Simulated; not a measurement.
Species: C2H5B, SMILES `CB=C` (charge 0, multiplicity 1), formula C$_{2}$H$_{5}$B.

**Question.** How many basis functions does frozen-core CCSD(T)/cc-pVTZ // B3LYP-D3(BJ)/def2-TZVP run with an electronic-structure code use, how many core orbitals are frozen, and how many electrons are correlated?

**Answer.** 160 basis functions and 3 frozen orbitals, which leaves 16 correlated electrons. Core time is of the order of seconds.
